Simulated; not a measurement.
The program is run on Cs₂InBiCl₆ (P1, 10 atoms in the cell), and the run fails. The aim is a self-consistent single point with DFT, PBEsol, plane waves, default PAW files made with PBE.

Cell that was meant: a = 7.4999 Å, b = 7.4999 Å, c = 7.4999 Å, α = 60.00°, β = 60.00°, γ = 60.00°.

Part of the input:

Input for the program:
```yaml
  pseudopotentials: { kind: paw }
scf:
  occupations: { method: fermi_dirac, width: 0.05 }
  max_iter: 3
output:
  forces: true
  eigenvalues: true
```

Output, abridged:

```
SCF iter   1: F=—  HF=-35316.835348 eV  |F-HF|=—  |Δ(HF+E_count)|=         —  Δρ=3.32e-3  dr2=5.24e-2  ethr=1.77e-3  ⟨swp⟩=9.6  Hψ=9483  notcnv=0
all-band conjugate gradients solve this SCF's bands
preconditioner: auto → Resta (q_TF=auto, 2.226 Å⁻¹)
SCF iter   2: F=—  HF=-35316.820523 eV  |F-HF|=—  |Δ(HF+E_count)|=   1.48e-2  Δρ=1.36e-3  dr2=1.06e-2  ethr=5.96e-5  ⟨swp⟩=8.1  Hψ=5095  notcnv=0
SCF iter   3: F=—  HF=-35316.817873 eV  |F-HF|=—  |Δ(HF+E_count)|=   2.65e-3  Δρ=3.60e-4  dr2=8.60e-4  ethr=1.20e-5  ⟨swp⟩=8.0  Hψ=4576  notcnv=0
Error: did not converge after 3 iterations: dr2 = 8.60e-4 (threshold 1.00e-7), under the density mixer `msr1`, which `scf.mixing.algorithm: auto` chose by the deck's other keys (type `scf.mixing.algorithm: msr1` to keep it); raise `scf.max_iter`, which need not help a stalled SCF, or adjust the mixing (`scf.mixing`) or, under a smearing, its width (`scf.occupations.width`, in either direction: another width is another result); this run sums exchange and correlation on more points than the dense box has (`basis.xc_grid`), where a deck that converges on the dense box may not converge: try another level (where the key is left out runs that use forces, runs that use the stress, [...]
```

### Question
What is wrong, and how is it fixed?

### Answer
The fault is an iteration limit that is too low. The loop is cut before its threshold is met, so whatever is printed at the end is not self-consistent. To fix it, raise the limit, or leave it to the default. The run ended unconverged after 3 iterations.

An input that runs soundly differs in these lines (not the only fix; some lines may just follow from the change or write a value another way):
```diff
-  max_iter: 3
```

With that input, the run converged in 7 iterations: free energy E − TS (on the zero of these files) -35316.8178 eV; gap on the k-point mesh 0.34 eV; pressure 5.12 GPa; largest force (vector length) 2.136 eV/Å (DFT, PBEsol, plane waves, default PAW files made with PBE).

On the sound input: the starting cell was generated: these elements placed on a structure prototype, without a prior relaxation; it need not be a known phase or ordering of this composition. Its atoms were displaced at random. Spin-orbit coupling is off. With a pressure of about 5 GPa the cell is away from its equilibrium volume at this level. Forces in this geometry exceed 1 eV/Å. The program's pressure includes its estimate of the finite-basis (Pulay) stress.
